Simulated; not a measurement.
A set of cells, compared by their volume per atom.

Cell A: SnO2 (anatase, I4₁/amd), 6 atoms in the cell; this is a structure built by hand that this text hasn't matched to a measured one, k-point mesh 10×10×10 on the run's own vectors.
```
SnO2
1.0
    0.00000    -4.05274     0.00000
    4.05274     0.00000     0.00000
   -2.02637     2.02637     5.18068
Sn O
2 4
Direct
  0.25000   0.75000   0.50000
  0.50000   0.50000   0.00000
  0.04758   0.54758   0.09516
  0.29758   0.29758   0.59516
  0.70242   0.70242   0.40484
  0.45242   0.95242   0.90484
```

Cell B: SnO2 (rutile, P4₂/mnm), 6 atoms in the cell, k-point mesh 10×8×8 on the run's own vectors.
```
SnO2
1.0
    0.00000     0.00000     3.23784
    4.82793     0.00000     0.00000
    0.00000     4.82793     0.00000
Sn O
2 4
Direct
  0.00000   0.00000   0.00000
  0.50000   0.50000   0.50000
  0.00000   0.30658   0.30658
  0.50000   0.80658   0.19342
  0.50000   0.19342   0.80658
  0.00000   0.69342   0.69342
```

Plane-wave PAW calculations with the program, its default PAW set. Each column's cells are at rest at that level. Cells are local rest points, mostly with their start's symmetry. The meshes named are those of the closing points.

Values (Å³):

```
system    PBE  r2SCAN (own geometry)
------  -----  ---------------------
A       14.18                  13.60
B       12.58                  12.09
```

With PBE the value of A exceeds that of B by 1.6 Å³. With r2SCAN (own geometry) the value of A exceeds that of B by 1.51 Å³.
